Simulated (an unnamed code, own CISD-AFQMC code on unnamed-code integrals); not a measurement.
H4N2Si, SMILES `N[Si]N` (excited triplet) (charge 0, multiplicity 3). This triplet is an excited state, 2.52 eV above the relaxed singlet at the level composite: frozen-core CCSD(T) with HF/cc-pVQZ and the correlation energy extrapolated as X^-3 from cc-pVTZ and cc-pVQZ, plus phaseless AFQMC minus CCSD(T) in cc-pVDZ // PBE0-D3(BJ)/def2-TZVP (unnamed code), with a statistical error of ±0.02 eV.

Z-matrix (Å, degrees):
```
Si
N 1 1.7249
H 2 1.0080 1 120.19
H 2 1.0080 3 111.49 1 148.70
N 1 1.7249 2 121.25 3 -106.99
H 5 1.0080 1 120.19 2 -107.00
H 5 1.0080 6 111.49 1 148.69
```
Charge 0, spin multiplicity 3.

Frozen-core energies in cc-pVDZ from the unnamed code at a geometry from PBE0-D3(BJ)/def2-TZVP; the HF reference has <S^2> = 2.01 and the T1 diagnostic is 0.018.

| level | energy (Ha) | difference from CCSDT(Q) (mHa) |
|---|---|---|
| HF | -400.12549 | 451.73 |
| MP2 | -400.53350 | 43.72 |
| CCSD | -400.56343 | 13.79 |
| CCSD(T) | -400.57516 | 2.06 |
| CCSDT | -400.57609 | 1.13 |
| phaseless AFQMC, CISD trial (own CISD-AFQMC code on the unnamed code integrals; ±0.39 mHa) | -400.57694 | 0.28 |
| CCSDT(Q) | -400.57722 | 0.00 |
